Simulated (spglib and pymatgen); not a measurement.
An unreduced description of a crystal follows.

```cif
data_CdMo6S8
_chemical_formula_sum 'Cd1 Mo6 S8'
_space_group_name_H-M_alt 'P 1'
_space_group_IT_number 1
_cell_length_a 6.56755
_cell_length_b 6.56755
_cell_length_c 9.48753
_cell_angle_alpha 136.245
_cell_angle_beta 90.000
_cell_angle_gamma 87.510
loop_
_space_group_symop_operation_xyz
  'x, y, z'
loop_
_atom_site_label
_atom_site_type_symbol
_atom_site_fract_x
_atom_site_fract_y
_atom_site_fract_z
_atom_site_occupancy
Cd1 Cd 0.87247 0.70147 0.61484 1
Mo1 Mo 0.65240 0.66439 0.02425 1
Mo2 Mo 0.28188 0.92789 0.06133 1
Mo3 Mo 0.09254 0.73855 0.20543 1
Mo4 Mo 0.46306 0.47505 0.16835 1
Mo5 Mo 0.31896 0.33095 0.83491 1
Mo6 Mo 0.42598 0.07199 0.39477 1
S1 S 0.49222 0.56019 0.74689 1
S2 S 0.00452 0.59455 0.88817 1
S3 S 0.74042 0.80839 0.34151 1
S4 S 0.25272 0.84275 0.48279 1
S5 S 0.59914 0.18917 0.23459 1
S6 S 0.14580 0.21377 0.99509 1
S7 S 0.64623 0.15395 0.84108 1
S8 S 0.09871 0.24899 0.38860 1
```

### Question
Find the space group, the conventional cell and the occupied Wyckoff positions.

### Answer
Trigonal, point group -3, Pearson symbol hR15; the primitive cell holds 15 atoms. Sites, in one of the equivalent choices of origin:

Space group R-3, hexagonal axes (No. 148); a = 9.488 Å, b = 9.488 Å, c = 10.870 Å, α = 90.00°, β = 90.00°, γ = 120.00°

| atom | site | symmetry | x | y | z |
|---|---|---|---|---|---|
| Cd | 3a | -3. | 0.0000 | 0.0000 | 0.0000 |
| Mo | 18f | 1 | 0.0151 | 0.1743 | 0.3943 |
| S | 6c | 3. | 0.0000 | 0.0000 | 0.2262 |
| S | 18f | 1 | 0.0197 | 0.3857 | 0.2537 |

Structure: Materials Project mp-1104677, relaxed with DFT. Analysis: spglib and pymatgen, 0.01 Å.
